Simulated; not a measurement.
This concerns the energy to part HfF4 (C2/c) into free HfF4 molecules, per molecule. Reaction: HfF4 (C2/c) → HfF4 (gas).

HfF4 (C2/c), 30 atoms in the cell, k-point mesh 6×5×5 on the run's own vectors.
```yaml
crystal:
  lattice:
    - [-4.56437, 0.00000, 6.27998]
    - [-5.94375, 5.00117, -0.01596]
    - [-5.94375, -5.00117, -0.01596]
  atoms:
    - { symbol: Hf, position: [0.25000, 0.21395, 0.78605] }
    - { symbol: Hf, position: [0.75000, 0.78605, 0.21395] }
    - { symbol: Hf, position: [0.33290, 0.36601, 0.22385] }
    - { symbol: Hf, position: [0.66710, 0.63399, 0.77615] }
    - { symbol: Hf, position: [0.16710, 0.77615, 0.63399] }
    - { symbol: Hf, position: [0.83290, 0.22385, 0.36601] }
    - { symbol: F, position: [0.10648, 0.25858, 0.31763] }
    - { symbol: F, position: [0.89352, 0.74142, 0.68237] }
    - { symbol: F, position: [0.39352, 0.68237, 0.74142] }
    - { symbol: F, position: [0.60648, 0.31763, 0.25858] }
    - { symbol: F, position: [0.92395, 0.40197, 0.81479] }
    - { symbol: F, position: [0.07605, 0.59803, 0.18521] }
    - { symbol: F, position: [0.57605, 0.18521, 0.59803] }
    - { symbol: F, position: [0.42395, 0.81479, 0.40197] }
    - { symbol: F, position: [0.75000, 0.39466, 0.60534] }
    - { symbol: F, position: [0.25000, 0.60534, 0.39466] }
    - { symbol: F, position: [0.78368, 0.50263, 0.25985] }
    - { symbol: F, position: [0.21632, 0.49737, 0.74015] }
    - { symbol: F, position: [0.71632, 0.74015, 0.49737] }
    - { symbol: F, position: [0.28368, 0.25985, 0.50263] }
    - { symbol: F, position: [0.64970, 0.72418, 0.02951] }
    - { symbol: F, position: [0.35030, 0.27582, 0.97049] }
    - { symbol: F, position: [0.85030, 0.97049, 0.27582] }
    - { symbol: F, position: [0.14970, 0.02951, 0.72418] }
    - { symbol: F, position: [0.50000, 0.50000, 0.00000] }
    - { symbol: F, position: [0.00000, 0.00000, 0.50000] }
    - { symbol: F, position: [0.54409, 0.06249, 0.17315] }
    - { symbol: F, position: [0.45591, 0.93751, 0.82685] }
    - { symbol: F, position: [0.95591, 0.82685, 0.93751] }
    - { symbol: F, position: [0.04409, 0.17315, 0.06249] }
```

An isolated HfF4 molecule (singlet) in a box of 13 × 13 × 14 Å.
```xyz
5

Hf     0.0000     0.0000     0.0000
F      1.0977     1.0977     1.0976
F      1.0977    -1.0977    -1.0976
F     -1.0977     1.0977    -1.0976
F     -1.0977    -1.0977     1.0976
```

Plane-wave PAW calculations with the program, its default PAW set, cutoff 420 eV. The structures are at rest with PBE; other levels are single points on them. HSE06 runs on coarser k-point meshes, mended by the PBE difference between the two meshes. Neutral cells; Fermi-Dirac smearing of at most 0.05 eV in the solids, energies taken to zero width. The lattices are those relaxed with PBE, so at other levels the solids can be strained, which adds to the spread. Larger cells are relaxed from a start prepared with the learned potential CHGNet, on a coarser mesh till forces fall under 0.03 eV/Å, which some starts already meet. A dispersion term (D3(BJ), or D4 for r2SCAN) was computed beside these levels and is taken off wherever the name lacks it. Nuclei at rest; no vibrational terms. The structures are the rest points that the relaxations reached, not proven lowest. Spin-orbit coupling is left out.

Q: What value does HSE06 give?

A: 1.74 eV, for HfF4 (C2/c) → HfF4 (gas).

Q: How does the value move with the functional?

A: 
| Method | value (eV) | less HSE06 |
|---|---|---|
| PBE | 1.34 | -0.40 |

The levels shown span 0.40 eV, from PBE (1.34) to HSE06 (1.74).
